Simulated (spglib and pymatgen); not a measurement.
Consider the following.

```xyz
12
Lattice="4.9160 0.0000 0.0000 -2.4580 4.2574 0.0000 0.0000 0.0000 8.3619" Properties=species:S:1:pos:R:3 pbc="T T T"
Ta     2.4580     1.4191     3.6655
Ta     0.0000     2.8383     4.6964
Ta     0.0000     2.8383     7.8464
Ta     2.4580     1.4191     0.5154
V      2.4580     2.8048     6.2714
V      0.0000     1.4526     2.0905
V     -1.2000     3.5311     2.0905
V      3.6580     0.7263     6.2714
V      1.2580     0.7263     6.2714
V      1.2000     3.5311     2.0905
Si     0.0000     0.0000     0.0000
Si     0.0000     0.0000     4.1809
```

Task: Find the space group, the conventional cell and the occupied Wyckoff positions.

Result: Hexagonal, point group 6/mmm, Pearson symbol hP12; the primitive cell holds 12 atoms. Sites, in one of the equivalent choices of origin:

Space group P6₃/mmc (No. 194); a = 4.9160 Å, b = 4.9160 Å, c = 8.3619 Å, α = 90.00°, β = 90.00°, γ = 120.00°

```json
[
 {"atom": "Ta", "site": "4f", "symmetry": "3m.", "x": "0.6667", "y": "0.3333", "z": "0.0616"},
 {"atom": "V", "site": "6h", "symmetry": "mm2", "x": "0.1706", "y": "0.3412", "z": "0.2500"},
 {"atom": "Si", "site": "2a", "symmetry": "-3m.", "x": "0.0000", "y": "0.0000", "z": "0.0000"}
]
```

The structure is the DFT-relaxed one (GGA, GGA+U or r2SCAN) of Materials Project entry mp-1095672. Analysis: spglib and pymatgen, 0.01 Å.
